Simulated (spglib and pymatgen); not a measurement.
A powder of Y₂ZnSe₄ is cubic.

Simulated powder pattern, Cu Kα, λ = 1.54184 Å (kinematic, ideal powder, no thermal factors, no anomalous dispersion; the 18 strongest lines at most, above 1 %, up to 2θ = 90°):

```
2θ (°)  I/Imax (%)
------  ----------
13.27          8.9
21.75           11
25.56           53
26.72           16
30.95           77
38.15          4.8
40.56           23
44.34          100
51.88          7.4
52.52          6.9
55.05           20
61.64           12
64.50           16
70.57          7.1
73.26           25
79.03          5.1
81.62           33
87.26          5.8
```

**Question.** What lattice and cell parameters give these lines?

**Answer.** With 1/d² = (h² + k² + l²)/a², the values of sin²θ stand in the ratios 3 : 8 : 11 : 12 : 16 : 24 : 27 : 32 : 43 : 44 : 48 : 59 : 64 : 75 : 80 : 91 : 96 : 107. Centring F, a = b = c = 11.557 Å, α = β = γ = 90.00°. Lines: 13.27° (111), 21.75° (220), 25.56° (311), 26.72° (222), 30.95° (400), 38.15° (422), 40.56° (511)+(333), 44.34° (440), 51.88° (533), 52.52° (622), 55.05° (444), 61.64° (731)+(553), 64.50° (800), 70.57° (751)+(555), 73.26° (840), 79.03° (931), 81.62° (844), 87.26° (951)+(773). The structure behind the pattern has space group Fd-3m, origin choice 1 (No. 227); the lines alone need not fix it.

Structure: Materials Project mp-1001021, relaxed with DFT. (spglib and pymatgen; tolerance 0.01 Å.)
